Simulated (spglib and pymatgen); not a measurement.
Space group Im-3 (No. 204); a = b = c = 8.082 Å, α = β = γ = 90.00°

```
atom  site  symmetry       x       y       z
----  ----  --------  ------  ------  ------
Tb      2a      m-3.  0.0000  0.0000  0.0000
P      24g       m..  0.0000  0.1429  0.3571
Ru      8c      .-3.  0.2500  0.2500  0.2500
```

Problem. List the strongest reflections for neutron radiation (λ = 1.5401 Å).

Solution. Simulated powder pattern, neutron, λ = 1.5401 Å (kinematic, ideal powder, no thermal factors, coherent scattering alone; the 30 strongest lines at most, above 1 %, up to 2θ = 90°):

| 2θ (°) | d (Å) | I/Imax (%) | hkl |
|---|---|---|---|
| 21.97 | 4.041 | 4.0 | (200) |
| 31.27 | 2.858 | 35 | (220) |
| 35.07 | 2.556 | 100 | (310)+(301) |
| 38.54 | 2.333 | 6.6 | (222) |
| 41.77 | 2.160 | 44 | (321)+(312) |
| 44.80 | 2.021 | 4.4 | (400) |
| 47.68 | 1.905 | 1.9 | (330)+(411) |
| 50.44 | 1.807 | 62 | (402)+(420) |
| 53.09 | 1.723 | 3.1 | (332) |
| 55.65 | 1.650 | 67 | (422) |
| 58.13 | 1.585 | 85 | (413)+(510) |
| 62.91 | 1.476 | 6.6 | (521)+(512) |
| 65.23 | 1.429 | 3.1 | (440) |
| 67.50 | 1.386 | 7.4 | (503)+(433) |
| 69.73 | 1.347 | 4.3 | (600)+(442) |
| 74.11 | 1.278 | 37 | (620)+(602) |
| 76.26 | 1.247 | 15 | (541)+(514) |
| 78.39 | 1.218 | 14 | (622) |
| 80.51 | 1.192 | 30 | (631)+(613) |
| 82.61 | 1.167 | 48 | (444) |
| 84.71 | 1.143 | 8.6 | (534)+(710) |
| 86.79 | 1.121 | 27 | (604)+(640) |
| 88.88 | 1.100 | 3.6 | (633)+(721) |

The structure is the DFT-relaxed one (GGA, GGA+U or r2SCAN) of Materials Project entry mp-13245. Analysis: spglib and pymatgen, 0.01 Å.
